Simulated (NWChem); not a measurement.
# C$_{3}$H$_{6}$OSi; SMILES O=C1CC[SiH2]1

```xyz
11

O      0.4156    -2.0907     0.0552
C      0.1063    -0.9285    -0.0148
C     -1.3144    -0.3042    -0.0869
C     -0.9682     1.2083     0.1046
Si     0.9136     0.8658    -0.0211
H     -1.7490    -0.5156    -1.0735
H     -1.9908    -0.7298     0.6648
H     -1.2735     1.5815     1.0869
H     -1.4033     1.8629    -0.6544
H      1.7899     1.2821     1.1110
H      1.5682     1.2695    -1.2985
```
Atoms are numbered in this order, from 1.

Computed with NWChem. Medium grid unless said otherwise, to which SCAN and Minnesota functionals are sensitive. Coordinates come from a B3LYP/6-31G* (spherical d) optimisation. B3LYP is NWChem's, with the RPA form of VWN correlation.

Question: Order these by “orbital gap (eV)”, lowest first: B97-2/def2-SVP; PBE/def2-SVP; MN15-L/def2-SVP; LC-BLYP (range parameter 0.33 per bohr)/def2-SVP.

Answer: PBE/def2-SVP (2.80), MN15-L/def2-SVP (3.59), B97-2/def2-SVP (4.91), LC-BLYP (range parameter 0.33 per bohr)/def2-SVP (9.60)
